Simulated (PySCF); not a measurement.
Gas-phase reaction: 5 GeH₄ + 3 GeF₂ = 2 GeHF₃ + 3 Ge₂H₆

Energies from PySCF, thermal terms from the rigid-rotor harmonic-oscillator model, ideal gas at 1 bar. † marks an energy on the PBE0/def2-TZVP geometry and frequencies; other levels use their own. MP2 and CCSD(T) freeze the core. 6-31G* has spherical d functions here. All species are closed-shell singlets. B3LYP is the form with VWN-RPA correlation. Ge: all electrons, no relativistic terms. GeHF₃: computed as isolated molecules; such fragments, hydroxides, amides, oligomers or adducts are transient or little studied in the gas. MP2 isn't extrapolated to the basis-set limit; its ΔH°(298 K) is -229.3 kJ in def2-SVP and -247.0 kJ in def2-TZVPP. CCSD(T) isn't extrapolated to the basis-set limit; its ΔH°(298 K) is -187.6 kJ in def2-SVP and -223.1 kJ in def2-TZVPP. The harmonic model lacks anharmonicity and excited electronic states, which grow with temperature; levels with a mode under 35 cm⁻¹ are left out. Internal rotation in Ge₂H₆ is treated as a harmonic vibration of one conformer, which makes the entropy rough.

ΔH° and ΔS° at 298 K: B3LYP/6-31G* -94 kJ, -408 J/K; CCSD(T)/def2-SVP† -188 kJ, -411 J/K; CCSD(T)/def2-TZVPP† -223 kJ, -411 J/K; HF/def2-TZVP† -172 kJ, -411 J/K; MP2/def2-TZVPP† -247 kJ, -411 J/K; PBE0/def2-SVP† -205 kJ, -411 J/K.

With the heat capacities included, give log10 K (1 bar) at 600, 800, 1400, 1800, 2500 K from B3LYP/6-31G*, CCSD(T)/def2-SVP†, CCSD(T)/def2-TZVPP†, HF/def2-TZVP†, MP2/def2-TZVPP†, PBE0/def2-SVP†.


```
T (K)  B3LYP/6-31G*  CCSD(T)/def2-SVP†  CCSD(T)/def2-TZVPP†  HF/def2-TZVP†  MP2/def2-TZVPP†  PBE0/def2-SVP†
-----  ------------  -----------------  -------------------  -------------  ---------------  --------------
600           -12.7               -4.7                 -1.6           -6.1              0.5            -3.2
800           -14.4               -8.4                 -6.1           -9.4             -4.5            -7.3
1400          -16.1              -12.7                -11.4          -13.3            -10.5           -12.1
1800          -16.3              -13.8                -12.7          -14.2            -12.0           -13.3
2500          -16.4              -14.6                -13.8          -14.9            -13.3           -14.2
```
